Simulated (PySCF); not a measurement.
Gas-phase reaction: 3 AlOH + 3 H2O ⇌ 2 Al(OH)3 + AlH3

Method: PySCF energies plus ideal-gas RRHO corrections (1 bar). † marks an energy on the PBE0/def2-TZVP geometry and frequencies. MP2 freezes the core. All species are closed-shell singlets. Al(OH)3, AlH3: computed as isolated molecules; such fragments, hydroxides, amides, oligomers or adducts are transient or little studied in the gas. MP2 isn't extrapolated to the basis-set limit.

MP2/def2-SVP† gives ΔH°(298 K) = -619 kJ.

Task: What do MP2/def2-TZVPP†, ωB97M-V/def2-TZVP†, HF/def2-TZVP† give?

Result: MP2/def2-TZVPP†: -623 kJ; ωB97M-V/def2-TZVP†: -576 kJ; HF/def2-TZVP†: -606 kJ. For scale, ΔH°(298 K) is -619 kJ at this level, -576 kJ at ωB97M-V/def2-TZVP†, and runs from -899 to -531 kJ over the 18 levels computed.
